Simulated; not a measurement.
**What a tighter setting buys: basis.ecutwfc, CsBr (P1, 6 atoms in the cell)**

```xyz
6
Lattice="5.6267 0.0000 0.0000 -2.8134 4.8729 0.0000 0.0000 0.0000 12.8905" Properties=species:S:1:pos:R:3 pbc="T T T"
Cs     4.0271     0.0092     8.5678
Cs    -2.0255     3.5105     4.3081
Cs     0.7699     1.3524    -0.0046
Br     2.7851     0.0019     2.1286
Br    -1.3554     2.3707    10.7578
Br     1.4256     2.5011     6.4685
```

Method: PBEsol, default PAW files made with PBE (plane waves).

Base settings: basis.ecutwfc = 420 eV; kpoints.mp_grid.grid = 4 4 2; hamiltonian.xc = pbesol; hamiltonian.pseudopotentials = {kind: paw} (the program's default PAW files); scf.occupations.method = cold; scf.occupations.width = 0.136 eV.

Misses are taken against the tightest run, 840 eV, which need not be fully converged itself. The energy is the free energy per atom.

The count of work is k-points × plane waves × bands × iterations; it is no time, and leaves out set-up, grids and terms that scale otherwise. 

The program's pressure holds its estimate of the finite-basis (Pulay) stress, which hides part of the cutoff error; the uncorrected pressure shows it.

The starting cell was generated: these elements placed on a structure prototype, without a prior relaxation; it need not be a known phase or ordering of this composition. Its atoms were displaced at random. The program's pressure includes its estimate of the finite-basis (Pulay) stress.

| basis.ecutwfc | energy less reference (meV/atom) | gap on the mesh less reference (eV) | uncorrected pressure less reference (GPa) | count of work / reference |
|---|---|---|---|---|
| 170 eV | 1223.63 | 0.173 | -9.54 | 0.089 |
| 210 eV | 407.04 | 0.056 | -4.55 | 0.13 |
| 250 eV | 115.13 | 0.017 | -1.81 | 0.16 |
| 295 eV | 20.10 | 0.003 | -0.46 | 0.21 |
| 335 eV | 3.29 | 0.001 | -0.09 | 0.25 |
| 380 eV | 0.84 | 0.000 | -0.01 | 0.30 |
| 420 eV | 0.61 | 0.000 | 0.00 | 0.36 |
| 485 eV | 0.21 | 0.000 | 0.00 | 0.44 |
| 545 eV | 0.06 | 0.000 | 0.00 | 0.52 |
| 630 eV | 0.03 | 0.000 | 0.00 | 0.65 |
| 735 eV | 0.01 | 0.000 | 0.00 | 0.82 |
| 840 eV | 0.00 | 0.000 | 0.00 | 1.0 |

Coarsest setting among those run that, with all tighter ones, holds the energy within 5 meV/atom of the reference: 335 eV, off by 3.3 meV/atom; it needs 0.25 of the reference's count of work.

Coarsest setting among those run that, with all tighter ones, holds the energy within 1 meV/atom of the reference: 380 eV, off by 0.84 meV/atom; it needs 0.30 of the reference's count of work.

The step from 210 eV to 630 eV: it takes the miss in the energy from 410 to 0.03 meV/atom, for 5.2 times the count of work.

Keys are those of the program.
